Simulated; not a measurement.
Related cells compared by their band gap.

Cell A: a sheet of composition Li2F2, 4 atoms, hexagonal cell of 3.18 Å (8.7 Å²), symmetry P-3m1, 2.2 Å thick under 16 Å of vacuum, in-plane vectors relaxed; planes from bottom to top: LiF × 2; a model cell; spin state with PBE: run without spin, k-point mesh 12×12×1.
```xyz
4
Lattice="3.1767 0.0000 0.0000 -1.5884 2.7511 0.0000 0.0000 0.0000 18.2572" Properties=species:S:1:pos:R:3 pbc="T T T"
Li     0.0000     1.8341     8.1476
F      1.5884     0.9170     8.0501
F      0.0000     1.8341    10.2071
Li     1.5884     0.9170    10.1096
```

Cell B: a sheet of composition Li2Cl2, 4 atoms, hexagonal cell of 3.98 Å (13.7 Å²), symmetry P-3m1, 2.8 Å thick under 16 Å of vacuum, in-plane vectors relaxed; planes from bottom to top: LiCl × 2; a model cell; spin state with PBE: run without spin, k-point mesh 12×12×1.
```yaml
crystal:
  lattice:
    - [3.97742, 0.00000, 0.00000]
    - [-1.98871, 3.44455, 0.00000]
    - [0.00000, 0.00000, 18.77560]
  atoms:
    - { symbol: Li, position: [0.33333, 0.66667, 0.44418] }
    - { symbol: Cl, position: [0.66667, 0.33333, 0.42457] }
    - { symbol: Cl, position: [0.33333, 0.66667, 0.57543] }
    - { symbol: Li, position: [0.66667, 0.33333, 0.55582] }
```

Cell C: a slab of composition Li2Br2, 4 atoms, hexagonal cell of 4.22 Å (15.4 Å²), symmetry P-3m1, 3.1 Å thick under 16 Å of vacuum, in-plane vectors relaxed; planes from bottom to top: Br | Li × 2 | Br; a model cell; spin state with PBE: run without spin, k-point mesh 12×12×1.
```
CELL_PARAMETERS angstrom
      4.21950     0.00000     0.00000
     -2.10975     3.65420     0.00000
      0.00000     0.00000    18.93760
ATOMIC_POSITIONS crystal
  Li 0.33333 0.66667 0.44525
  Br 0.66667 0.33333 0.41788
  Br 0.33333 0.66667 0.58212
  Li 0.66667 0.33333 0.55475
```

All numbers come from an electronic-structure code, plane waves with PAW, the program's default PAW set, cutoff 420 eV, 500 eV for r2SCAN. The structures are at rest with PBE+D3(BJ); other levels are single points on them. Neutral cells; Fermi-Dirac smearing of at most 0.05 eV in the solids, energies taken to zero width. The lattices are those relaxed with PBE+D3(BJ), so at other levels the solids can be strained, which adds to the spread. No correction for cell size. The runs are scalar-relativistic, without spin-orbit coupling. A dispersion term ran beside these levels; it doesn't touch the electrons. Gaps are highest filled to lowest empty Kohn-Sham level on the run's k-point mesh, states of defects and surfaces included; edges off the mesh make the true gap smaller, and under 0.08 eV counts as none.

Problem. Give the band gap (eV) at the level r2SCAN, cell by cell.

Solution. 
| cell | r2SCAN |
|---|---|
| A | 8.00 |
| B | 7.08 |
| C | 6.24 |

With r2SCAN the value is lowest for C and highest for A.

Problem. How do the other levels compare?

Solution. 
| system | PBE |
|---|---|
| A | 7.10 |
| B | 6.27 |
| C | 5.47 |

With PBE the value is lowest for C and highest for A.
